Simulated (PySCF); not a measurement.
Gas-phase reaction: 2 InBr3 + 6 F = 2 InF3 + 3 Br2

Energies from PySCF, thermal terms from the rigid-rotor harmonic-oscillator model, ideal gas at 1 bar. † marks an energy on the PBE0/def2-TZVP geometry and frequencies; other levels use their own. MP2 and CCSD(T) freeze the core. Open shells (unrestricted): F (multiplicity 2); the rest are closed-shell singlets. Spin-orbit splitting is ignored; it lowers the true energy and changes the entropy of F. In: scalar-relativistic def2 core potential, no spin-orbit coupling. Br: all electrons, no relativistic terms. MP2 isn't extrapolated to the basis-set limit. CCSD(T) isn't extrapolated to the basis-set limit.

| level | ΔH°(298 K), kJ |
|---|---|
| CCSD(T)/def2-SVP† | (withheld) |
| HF/def2-TZVP† | (withheld) |
| MP2/def2-SVP† | -1209 |
| PBE/def2-SVP | -1425 |
| PBE/def2-TZVP† | -1463 |
| PBE0/def2-QZVP† | -1275 |
| PBE0/def2-SVP† | -1176 |
| ωB97M-V/def2-TZVP† | (withheld) |
| ωB97X-V/def2-TZVP† | (withheld) |

Q: Fill in the missing entries.

A: 
- CCSD(T)/def2-SVP†, ΔH°(298 K), kJ: -1083
- HF/def2-TZVP†, ΔH°(298 K), kJ: -438
- ωB97M-V/def2-TZVP†, ΔH°(298 K), kJ: -1298
- ωB97X-V/def2-TZVP†, ΔH°(298 K), kJ: -1300
